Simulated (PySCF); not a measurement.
Gas-phase reaction: 3 CH2CHF + C2H4 → CH3CF3 + 2 C3H5 (allyl)

Energies from PySCF, thermal terms from the rigid-rotor harmonic-oscillator model, ideal gas at 1 bar. S°(298 K) at PBE0/def2-TZVP differs from the NASA 1993 table for C3H5 (allyl) (-17 J/mol/K); whether the harmonic model or the table's entry is off was not settled. † marks an energy on the PBE0/def2-TZVP geometry and frequencies; other levels use their own. CCSD(T) freezes the core. 6-31G* has spherical d functions here. Open shells (unrestricted): C3H5 (allyl) (multiplicity 2); the rest are closed-shell singlets. CCSD(T) isn't extrapolated to the basis-set limit; its ΔH°(298 K) is -70.5 kJ in def2-SVP and -44.3 kJ in def2-TZVPP. The harmonic model lacks anharmonicity and excited electronic states, which grow with temperature; levels with a mode under 35 cm⁻¹ are left out. Internal rotation in CH3CF3 is treated as a harmonic vibration of one conformer, which makes the entropy rough. Warning, spin contamination: C3H5 (allyl) (CCSD(T)/def2-TZVPP†, HF/6-31G*, HF/def2-TZVP†).

```csv
level,"ΔE electronic, kJ","ΔH°(298 K), kJ","ΔS°(298 K), J/K","ΔG°(2500 K), kJ"
CCSD(T)/def2-TZVPP†,-43,-44,-174,338
HF/6-31G*,-209,-218,-174,151
HF/def2-TZVP†,-164,-165,-174,217
PBE/def2-SVP,-79,-78,-174,306
ωB97M-V/def2-TZVP†,-49,-50,-174,332
```
ΔH° is lowest at HF/6-31G* and highest at CCSD(T)/def2-TZVPP†. No reference value is set beside these.
